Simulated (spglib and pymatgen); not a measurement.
Space group P6₃/mcm (No. 193); a = b = 8.970 Å, c = 7.124 Å, α = β = 90.00°, γ = 120.00°

| atom | site | symmetry | x | y | z |
|---|---|---|---|---|---|
| Sr | 6g | m2m | 0.2491 | 0.2491 | 0.7500 |
| Sr | 4d | 3.2 | 0.3333 | 0.6667 | 0.0000 |
| H | 2b | -3.m | 0.0000 | 0.0000 | 0.0000 |
| As | 6g | m2m | 0.3914 | 0.3914 | 0.2500 |

In the conventional cell, repeated periodically, the H atom at (0.0000, 0.0000, 0.0000) of the first cell is removed; no atom relaxes.

Question: What space group results, and how do the sites split?

Answer: Trigonal, point group -3m (order 12, from 24), Pearson symbol hP17. (No energy is implied.) Sites in one of the equivalent settings:

Space group P-31m (No. 162); a = 8.9699 Å, b = 8.9699 Å, c = 7.1243 Å, α = 90.00°, β = 90.00°, γ = 120.00°

```
atom  site  symmetry       x       y       z
----  ----  --------  ------  ------  ------
Sr      6k       ..m  0.2491  0.2491  0.7500
Sr      2d       3.2  0.3333  0.6667  0.5000
Sr      2c       3.2  0.3333  0.6667  0.0000
H       1b      -3.m  0.0000  0.0000  0.5000
As      6k       ..m  0.3914  0.3914  0.2500
```

Coordinates from mp-24338 of the Materials Project (computed, not measured). Worked out with spglib and pymatgen to 0.01 Å.
